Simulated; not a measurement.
One start relaxed at several levels (unnamed code in def2-TZVP; PBE unrestricted, r2SCAN unrestricted, B3LYP (VWN5) unrestricted, PBE0 unrestricted): [Al(Me)2(NH3)]+, multiplicity 1.

```xyz
13

Al     0.0184     0.4236     0.1105
C      1.4690     1.0450    -1.0360
H      2.3974     0.4967    -0.8345
H      1.7400     2.1086    -0.7601
H      1.2598     1.0533    -2.0493
C     -1.4251     0.5520     1.4552
H     -2.1558    -0.2674     1.3566
H     -2.0746     1.4591     1.2688
H     -1.0598     0.6412     2.4520
N     -0.0490    -1.6010    -0.4166
H     -0.6865    -1.7433    -1.1938
H     -0.3377    -2.2242     0.3697
H      0.9038    -1.9436    -0.7225
```
Charge +1, spin multiplicity 1.

Bonds are judged by distance (1.2 times the sum of covalent radii, 1.32 for bridging hydrogen, 1.5 where pieces are held stiffly; atoms across a flat four-ring of two O, N, S or halogen bridges, and doubly bridged s-block atoms, are not joined).

```json
[
 {"level": "PBE", "first stationary point": "very flat minimum (lowest mode 18 cm⁻¹; its symmetry is not resolved)", "lowering from it (kcal/mol)": "0.0", "final structure": "same bonds, planar with angles of 108°, 109° and 143°", "point group": "C1", "Al–C bonds (Å)": "1.930 to 1.931", "Al–N bonds (Å)": "2.040", "C–H bonds (Å)": "1.099 to 1.102", "lowest mode (cm⁻¹)": "18", "rough cost (core-s, shared machine)": "600"},
 {"level": "r2SCAN", "first stationary point": "minimum", "lowering from it (kcal/mol)": "0.0", "final structure": "same bonds, planar with angles of 109°, 109° and 143°", "point group": "C1", "Al–C bonds (Å)": "1.917", "Al–N bonds (Å)": "2.013", "C–H bonds (Å)": "1.092 to 1.096", "lowest mode (cm⁻¹)": "29", "rough cost (core-s, shared machine)": "800"},
 {"level": "B3LYP (VWN5)", "first stationary point": "minimum", "lowering from it (kcal/mol)": "0.0", "final structure": "same bonds, planar with angles of 109°, 109° and 142°", "point group": "C1", "Al–C bonds (Å)": "1.926", "Al–N bonds (Å)": "2.030", "C–H bonds (Å)": "1.092 to 1.095", "lowest mode (cm⁻¹)": "21", "rough cost (core-s, shared machine)": "800"},
 {"level": "PBE0", "first stationary point": "very flat minimum (lowest mode 20 cm⁻¹; its symmetry is not resolved)", "lowering from it (kcal/mol)": "0.0", "final structure": "same bonds, planar with angles of 109°, 109° and 143°", "point group": "C1", "Al–C bonds (Å)": "(withheld)", "Al–N bonds (Å)": "(withheld)", "C–H bonds (Å)": "1.092 to 1.095", "lowest mode (cm⁻¹)": "20", "rough cost (core-s, shared machine)": "800"}
]
```

Task: Estimate the withheld PBE0 entries.

Result: 
- PBE0, Al–C bonds (Å): 1.919
- PBE0, Al–N bonds (Å): 2.016

No other multiplicity that converged ends lower. At the end point <S²> = 0.00.
